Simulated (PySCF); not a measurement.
Gas-phase reaction: 3 C4H8 (trans-2-butene) = C6H6 + 6 CH3

Energies from PySCF (xtb for GFN2), thermal terms from the rigid-rotor harmonic-oscillator model, ideal gas at 1 bar. 'Table' is the NASA 1993 thermochemical table (part measured, part estimated). † marks an energy on the PBE0/def2-TZVP geometry and frequencies; other levels use their own. 6-31G* has spherical d functions here. Open shells (unrestricted): CH3 (multiplicity 2); the rest are closed-shell singlets. GFN2 has no spin-polarisation term. B3LYP is the form with VWN-RPA correlation. The harmonic model lacks anharmonicity and excited electronic states, which grow with temperature; levels with a mode under 35 cm⁻¹ are left out. Internal rotation in C4H8 (trans-2-butene) is treated as a harmonic vibration of one conformer, which makes the entropy rough. The table's entry may be an old estimate for C4H8 (trans-2-butene) (not checked at source).

log10 K (1 bar standard state):

```
T (K)  table  B3LYP/6-31G*  BLYP/def2-TZVP†  GFN2-xTB  HF/6-31G*  M06-2X/def2-TZVP†
-----  -----  ------------  ---------------  --------  ---------  -----------------
600    -58.0         -54.0            -48.5     -95.1      -21.9              -57.6
800    -36.1         -32.7            -28.7     -63.8       -8.3              -35.5
1600    -3.4          -1.3              0.5     -17.2       11.8               -2.9
1800     0.1           2.1              3.6     -12.1       13.9                0.6
2000     3.0           4.8              6.1      -8.1       15.6                3.4
```
Ten kJ in ΔG° is worth 0.87 decades in K at 600 K and 0.26 at 2000 K.
